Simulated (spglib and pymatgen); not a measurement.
## LiNdTi₂O₆ in Pmc2₁

Space group Pmc2₁ (No. 26); a = 7.661 Å, b = 5.377 Å, c = 5.623 Å, α = 90.00°, β = 90.00°, γ = 90.00°

```
atom  site  symmetry       x       y       z
----  ----  --------  ------  ------  ------
Li      2b       m..  0.5000  0.7157  0.1246
Nd      2a       m..  0.0000  0.7356  0.1966
Ti      4c         1  0.2661  0.2382  0.2208
O       4c         1  0.2871  0.0557  0.5581
O       4c         1  0.2002  0.5417  0.4773
O       2a       m..  0.0000  0.1714  0.2727
O       2b       m..  0.5000  0.3502  0.2536
```

The cell is strained by -2 % along [110]; perpendicular directions and fractional coordinates are kept.

**Question.** What space group results, and how do the sites split?

**Answer.** Monoclinic, point group 2 (order 2, from 4), Pearson symbol mP20. (No energy is implied.) Sites in one of the equivalent settings:

Space group P2₁ (No. 4); a = 5.341 Å, b = 5.623 Å, c = 7.559 Å, α = γ = 90.00°, β = 91.09°

```tsv
atom	site	symmetry	x	y	z
Li	2a	1	0.7157	0.1246	0.5000
Nd	2a	1	0.7356	0.1966	0.0000
Ti	2a	1	0.2382	0.2208	0.7339
Ti	2a	1	0.2382	0.2208	0.2661
O	2a	1	0.0558	0.5581	0.2871
O	2a	1	0.9442	0.0581	0.2871
O	2a	1	0.5417	0.4773	0.2002
O	2a	1	0.4583	0.9773	0.2002
O	2a	1	0.1714	0.2727	0.0000
O	2a	1	0.3501	0.2536	0.5000
```

Structure: Materials Project mp-1105497, relaxed with DFT. (spglib and pymatgen; tolerance 0.01 Å.)
